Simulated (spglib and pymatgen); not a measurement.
## PrBPt3: one structure

This cell was written in a non-standard basis with a shifted origin.

```yaml
crystal:
  lattice:
    - [4.45626, -4.65969, 0.86865]
    - [-0.02738, -3.02409, 2.67310]
    - [-6.38260, 2.32043, -3.53480]
  atoms:
    - { symbol: B, position: [0.65681, 0.15337, 0.77328] }
    - { symbol: Pr, position: [0.86014, 0.95004, 0.27328] }
    - { symbol: Pt, position: [0.24389, 0.56629, 0.77328] }
    - { symbol: Pt, position: [0.84335, 0.46683, 0.77328] }
    - { symbol: Pt, position: [0.34335, 0.96683, 0.27328] }
```

Problem. Determine the space group and list the independent atoms.

Solution. Tetragonal, point group 4mm, Pearson symbol tP5; the primitive cell holds 5 atoms. Sites, in one of the equivalent choices of origin:

Space group P4mm (No. 99); a = b = 4.0362 Å, c = 5.1024 Å, α = β = γ = 90.00°

```tsv
atom	site	symmetry	x	y	z
Pr	1a	4mm	0.0000	0.0000	0.9839
B	1b	4mm	0.5000	0.5000	0.6872
Pt	2c	2mm.	0.0000	0.5000	0.5007
Pt	1b	4mm	0.5000	0.5000	0.1001
```

Coordinates from mp-11596 of the Materials Project (computed, not measured). (spglib and pymatgen; tolerance 0.01 Å.)
